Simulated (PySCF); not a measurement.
Gas-phase reaction: 2 BrCl ⇌ Br2 + 2 Cl

Computed with PySCF (xtb for GFN2) and rigid-rotor harmonic-oscillator thermochemistry at 1 bar. † marks an energy on the PBE0/def2-TZVP geometry and frequencies; other levels use their own. 6-31G* has spherical d functions here. Open shells (unrestricted): Cl (multiplicity 2, electronic degeneracy 6); the rest are closed-shell singlets. GFN2 has no spin-polarisation term. Spin-orbit splitting is ignored; it lowers the true energy and changes the entropy of Cl. Br: all electrons, no relativistic terms. The harmonic model lacks anharmonicity and excited electronic states, which grow with temperature; levels with a mode under 35 cm⁻¹ are left out.

ΔH° and ΔS° at 298 K: BLYP/def2-TZVP† 243 kJ, 102 J/K; GFN2-xTB 309 kJ, 101 J/K; HF/6-31G* 46 kJ, 102 J/K; HF/def2-TZVP† 78 kJ, 102 J/K; M06-2X/def2-TZVP† 248 kJ, 102 J/K.

Q: With the heat capacities included, give log10 K (1 bar) at 500, 800, 1000, 1600, 2500 K from BLYP/def2-TZVP†, GFN2-xTB, HF/6-31G*, HF/def2-TZVP†, M06-2X/def2-TZVP†.

A: 
```
T (K)  BLYP/def2-TZVP†  GFN2-xTB  HF/6-31G*  HF/def2-TZVP†  M06-2X/def2-TZVP†
-----  ---------------  --------  ---------  -------------  -----------------
500              -20.0     -26.9        0.6           -2.7              -20.6
800              -10.4     -14.8        2.5            0.4              -10.7
1000              -7.2     -10.7        3.1            1.4               -7.5
1600              -2.3      -4.5        4.1            3.1               -2.5
2500               0.6      -0.8        4.7            4.1                0.5
```
